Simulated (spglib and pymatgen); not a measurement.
Space group C2/m (No. 12); a = 10.337 Å, b = 4.151 Å, c = 10.098 Å, α = γ = 90.00°, β = 117.39°

| atom | site | symmetry | x | y | z |
|---|---|---|---|---|---|
| Ho | 4i | m | 0.1896 | 0.0000 | 0.1167 |
| Ho | 4i | m | 0.0076 | 0.0000 | 0.3341 |
| Co | 4i | m | 0.2736 | 0.0000 | 0.6580 |
| Ge | 4i | m | 0.4863 | 0.0000 | 0.1217 |
| Ge | 4i | m | 0.3410 | 0.0000 | 0.4392 |

Q: Expand the sites to the full conventional cell.

A: 20 atoms, in fractional coordinates:

| atom | x | y | z |
|---|---|---|---|
| Ho | 0.1896 | 0.0000 | 0.1167 |
| Ho | 0.3104 | 0.5000 | 0.8833 |
| Ho | 0.6896 | 0.5000 | 0.1167 |
| Ho | 0.8104 | 0.0000 | 0.8833 |
| Ho | 0.0076 | 0.0000 | 0.3341 |
| Ho | 0.4924 | 0.5000 | 0.6659 |
| Ho | 0.5076 | 0.5000 | 0.3341 |
| Ho | 0.9924 | 0.0000 | 0.6659 |
| Co | 0.2264 | 0.5000 | 0.3420 |
| Co | 0.2736 | 0.0000 | 0.6580 |
| Co | 0.7264 | 0.0000 | 0.3420 |
| Co | 0.7736 | 0.5000 | 0.6580 |
| Ge | 0.0137 | 0.5000 | 0.8783 |
| Ge | 0.4863 | 0.0000 | 0.1217 |
| Ge | 0.5137 | 0.0000 | 0.8783 |
| Ge | 0.9863 | 0.5000 | 0.1217 |
| Ge | 0.1590 | 0.5000 | 0.5608 |
| Ge | 0.3410 | 0.0000 | 0.4392 |
| Ge | 0.6590 | 0.0000 | 0.5608 |
| Ge | 0.8410 | 0.5000 | 0.4392 |

Structure: Materials Project mp-1080818, relaxed with DFT. Analysis: spglib and pymatgen, 0.01 Å.
